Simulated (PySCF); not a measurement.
Gas-phase reaction: B2O3 + NO = 2 BO + NO2

Computed with PySCF and rigid-rotor harmonic-oscillator thermochemistry at 1 bar. The comparison is the NASA 1993 polynomial table, which mixes measured and estimated data. After a fit of one offset per element over all species, the range-separated, M06-2X, PBE0/def2-QZVP and CCSD(T)/def2-TZVPP enthalpies, where run, lie to one side of the table for BO (+18 kJ/mol): a fault of the table's entry, another state or a shared error of the levels is possible; this was not checked at source. † marks an energy on the PBE0/def2-TZVP geometry and frequencies; other levels use their own. MP2 freezes the core. 6-31G* has spherical d functions here. Open shells (unrestricted): NO (multiplicity 2, electronic degeneracy 4), BO (multiplicity 2), NO2 (multiplicity 2); the rest are closed-shell singlets. Spin-orbit splitting is ignored; it lowers the true energy and changes the entropy of NO. B3LYP is the form with VWN-RPA correlation. MP2 isn't extrapolated to the basis-set limit; its ΔH°(298 K) is 785.1 kJ in def2-SVP and 783.3 kJ in def2-TZVPP. The harmonic model lacks anharmonicity and excited electronic states, which grow with temperature; levels with a mode under 35 cm⁻¹ are left out. Soft modes under 120 cm⁻¹ make the harmonic entropy rough for B2O3. The table's entry may be an old estimate for B2O3, BO (not checked at source). Warning, point group unlike the PBE0 one: B2O3 (PBE/def2-SVP).

```tsv
level	ΔH°(298 K), kJ	minus table	ΔG°(1800 K), kJ
table	778.9	-	515.8
B3LYP/def2-TZVP†	783.2	4.3	524.8
HF/6-31G*	807.4	28.5	546.3
M06-2X/def2-TZVP†	813.6	34.7	555.3
MP2/def2-TZVPP†	783.3	4.4	524.9
PBE/def2-SVP	731.0	-47.9	488.6
PBE/def2-TZVP†	723.5	-55.4	465.2
PBE0/def2-SVP†	777.8	-1.1	519.5
PBE0/def2-TZVP	767.2	-11.7	508.9
```
